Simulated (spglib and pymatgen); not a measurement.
## MoP₂O₇: one structure

This cell was written in a non-standard basis with a shifted origin.

```cif
data_Mo4O28P8
_chemical_formula_sum 'Mo4 O28 P8'
_space_group_name_H-M_alt 'P 1'
_space_group_IT_number 1
_cell_length_a 9.53431
_cell_length_b 12.86948
_cell_length_c 8.31924
_cell_angle_alpha 130.273
_cell_angle_beta 90.000
_cell_angle_gamma 123.495
loop_
_space_group_symop_operation_xyz
  'x, y, z'
loop_
_atom_site_label
_atom_site_type_symbol
_atom_site_fract_x
_atom_site_fract_y
_atom_site_fract_z
_atom_site_occupancy
Mo1 Mo 0.24421 0.16280 0.78703 1
Mo2 Mo 0.68961 0.61240 0.73663 1
Mo3 Mo 0.74421 0.16280 0.27523 1
Mo4 Mo 0.18961 0.61240 0.22483 1
O1 O 0.77911 0.99460 0.45523 1
O2 O 0.52021 0.08690 0.05833 1
O3 O 0.65541 0.22140 0.51623 1
O4 O 0.98161 0.25040 0.49333 1
O5 O 0.50631 0.34110 0.54453 1
O6 O 0.42751 0.43410 0.13753 1
O7 O 0.27911 0.99460 0.27063 1
O8 O 0.15471 0.78060 0.74123 1
O9 O 0.45221 0.52480 0.51853 1
O10 O 0.13531 0.70210 0.13763 1
O11 O 0.79851 0.07310 0.00863 1
O12 O 0.27841 0.55380 0.34863 1
O13 O 0.15541 0.22140 0.66323 1
O14 O 0.65471 0.78060 0.55663 1
O15 O 0.56491 0.89410 0.11023 1
O16 O 0.92751 0.43410 0.46733 1
O17 O 0.29851 0.07310 0.87423 1
O18 O 0.86891 0.88110 0.90163 1
O19 O 0.91361 0.68830 0.95353 1
O20 O 0.95221 0.52480 0.26773 1
O21 O 0.77841 0.55380 0.49563 1
O22 O 0.41361 0.68830 0.15973 1
O23 O 0.00631 0.34110 0.87433 1
O24 O 0.36891 0.88110 0.59723 1
O25 O 0.48161 0.25040 0.74413 1
O26 O 0.02021 0.08690 0.85213 1
O27 O 0.63531 0.70210 0.00323 1
O28 O 0.06491 0.89410 0.41463 1
P1 P 0.99061 0.21150 0.62713 1
P2 P 0.84591 0.96260 0.84203 1
P3 P 0.58791 0.81260 0.16983 1
P4 P 0.94321 0.56370 0.47933 1
P5 P 0.34591 0.96260 0.81983 1
P6 P 0.08791 0.81260 0.19203 1
P7 P 0.44321 0.56370 0.38473 1
P8 P 0.49061 0.21150 0.53253 1
```

**Question.** Reduce this cell to its standard setting and name the space group.

**Answer.** Monoclinic, point group 2/m, Pearson symbol mP40; the primitive cell holds 40 atoms. Sites, in one of the equivalent choices of origin:

Space group P2₁/c (No. 14); a = 7.203 Å, b = 8.319 Å, c = 9.534 Å, α = 90.00°, β = 109.73°, γ = 90.00°

| atom | site | symmetry | x | y | z |
|---|---|---|---|---|---|
| Mo | 4e | 1 | 0.7248 | 0.4941 | 0.2521 |
| P | 4e | 1 | 0.3239 | 0.2973 | 0.0502 |
| P | 4e | 1 | 0.9250 | 0.2389 | 0.0540 |
| O | 4e | 1 | 0.8007 | 0.3531 | 0.1040 |
| O | 4e | 1 | 0.1855 | 0.8172 | 0.1039 |
| O | 4e | 1 | 0.4535 | 0.4149 | 0.1641 |
| O | 4e | 1 | 0.0065 | 0.0978 | 0.1585 |
| O | 4e | 1 | 0.1070 | 0.3423 | 0.0448 |
| O | 4e | 1 | 0.3338 | 0.1765 | 0.3953 |
| O | 4e | 1 | 0.3628 | 0.1246 | 0.0981 |

Structure: Materials Project mp-26616, relaxed with DFT. Analysis: spglib and pymatgen, 0.01 Å.
